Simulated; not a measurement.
Space group Fm-3m (No. 225); a = 6.3425 Å, b = 6.3425 Å, c = 6.3425 Å, α = 90.00°, β = 90.00°, γ = 90.00°

```json
[
 {"atom": "Ti", "site": "4a", "symmetry": "m-3m", "x": "0.0000", "y": "0.0000", "z": "0.0000"},
 {"atom": "Al", "site": "4b", "symmetry": "m-3m", "x": "0.5000", "y": "0.5000", "z": "0.5000"},
 {"atom": "Al", "site": "8c", "symmetry": "-43m", "x": "0.2500", "y": "0.2500", "z": "0.2500"}
]
```

Task: Which lines does a powder of this crystal give with Cu Kα radiation (λ = 1.54184 Å)?

Result: Simulated powder pattern, Cu Kα, λ = 1.54184 Å (kinematic, ideal powder, no thermal factors, no anomalous dispersion; the 30 strongest lines at most, above 1 %, up to 2θ = 90°):

```csv
2θ (°),d (Å),I/Imax (%),hkl
24.31,3.662,6.8,(111)
28.14,3.171,3.5,(200)
40.22,2.242,100,(220)
47.55,1.912,2.7,(311)
58.18,1.586,16,(400)
73.09,1.295,31,(422)
86.88,1.121,9.7,(440)
```

Cell and atoms are relaxed ones (r2SCAN, not spin-polarised, no dispersion term). This is a model phase: the elements were set into a structure type, and it need not exist. By spglib and pymatgen, symprec 0.01 Å.
